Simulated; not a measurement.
Relaxation of the atoms of a (101) slab of PbS (cut from a parent of space group no. 225; 16 atoms in the cell) at several settings

```
CELL_PARAMETERS angstrom
      5.94000     0.00000     0.00000
      0.00000     8.40043     0.00000
      0.00000     0.00000    16.30030
ATOMIC_POSITIONS crystal
  Pb 0.99608 0.61908 0.43482
  Pb 0.49309 0.38150 0.30602
  Pb 0.99585 0.11804 0.43381
  Pb 0.50215 0.87497 0.30922
  Pb 0.00868 0.12527 0.69440
  Pb 0.48536 0.87841 0.56724
  Pb 0.00290 0.62335 0.69287
  Pb 0.50464 0.37139 0.56584
  S  0.99603 0.87194 0.30485
  S  0.51061 0.11896 0.43301
  S  0.99465 0.38525 0.30600
  S  0.49740 0.63020 0.43386
  S  0.01126 0.37819 0.56571
  S  0.49436 0.62564 0.69195
  S  0.00078 0.86866 0.56456
  S  0.50614 0.12915 0.69585
```

Base: PBE, PAW files. Its settings: kpoints.mp_grid.grid = 3 2 1; hamiltonian.xc = pbe; hamiltonian.pseudopotentials = {kind: paw} (the program's default PAW files); scf.occupations.method = cold; scf.occupations.width = 0.272 eV.

Each line gives the change from the base single point and the result:

- atoms moved at random; relax: default → atoms; relax.f_tol: default → 0.1 eV/Å; width narrowed by the program to 0.1870 eV: pressure averaged over the cell with its vacuum 0.02 GPa; largest force (vector length) 0.105 eV/Å; relaxation steps 3; free energy against the base single point -74.2 meV/atom.
- atoms moved at random; relax: default → atoms; relax.f_tol: default → 0.005 eV/Å; width narrowed by the program to 0.1860 eV: pressure averaged over the cell with its vacuum -0.01 GPa; largest force (vector length) 0.003 eV/Å; relaxation steps 9; free energy against the base single point -74.7 meV/atom.
- atoms moved at random; scf.convergence.dr2_threshold: default (1e-07 eV) → 0.001 eV; relax: default → atoms; relax.f_tol: default → 0.03 eV/Å; width narrowed by the program to 0.1860 eV: pressure averaged over the cell with its vacuum -0.01 GPa; largest force (vector length) 0.012 eV/Å; relaxation steps 5; free energy against the base single point -74.6 meV/atom.

The starting cell has typed, rounded lattice constants, without a prior relaxation at this level. The slab is cut from that crystal, and its faces are unrelaxed. Its atoms were displaced at random. Spin polarisation is off, though cut faces can carry moments; a gap of a slab can lie between surface states. In the base run, forces exceed 1 eV/Å.

Keys are those of the program.
